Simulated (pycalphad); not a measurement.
Phase fractions of Ti-23.4Ta (at.%)

Source of the numbers: pycalphad with the COST 507 light-alloy database (1999); pressure 1 atm. These are 1990s assessments: newer ones move some temperatures and phases. Amounts are mole fractions of atoms. Kinetics are ignored, which matters at the lower temperatures.

```csv
T (°C),LIQUID,BCC_A2,HCP_A3
2027,1.000,-,-
1827,-,1.000,-
627,-,0.574,0.426
427,-,0.271,0.729
227,-,0.243,0.757
```

BCC_A2 is bcc; HCP_A3 is hcp.
